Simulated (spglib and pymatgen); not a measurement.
## TlFe₂S₃ in Cmcm

Space group Cmcm (No. 63); a = 8.9273 Å, b = 10.8068 Å, c = 5.1488 Å, α = 90.00°, β = 90.00°, γ = 90.00°

```json
[
 {"atom": "Tl", "site": "4c", "symmetry": "m2m", "x": "0.0000", "y": "0.3416", "z": "0.2500"},
 {"atom": "Fe", "site": "8e", "symmetry": "2..", "x": "0.1424", "y": "0.0000", "z": "0.0000"},
 {"atom": "S", "site": "4c", "symmetry": "m2m", "x": "0.0000", "y": "0.1123", "z": "0.7500"},
 {"atom": "S", "site": "8g", "symmetry": "..m", "x": "0.2756", "y": "0.1110", "z": "0.2500"}
]
```

Problem. How many optical modes are there at Γ, of which symmetry, and which show in IR and Raman spectra?

Solution. Point group mmm, 12 atoms in the primitive cell, 36 modes. Γ = 5Ag + 6B1g + 3B2g + 4B3g + 2Au + 5B1u + 6B2u + 5B3u. Acoustic: B1u + B2u + B3u. IR active: 4B1u + 5B2u + 4B3u. Raman active: 5Ag + 6B1g + 3B2g + 4B3g. Silent: 2Au. (Labels as in phonopy's character tables, standard setting.)

Coordinates from mp-1103174 of the Materials Project (computed, not measured). By spglib and pymatgen, symprec 0.01 Å.
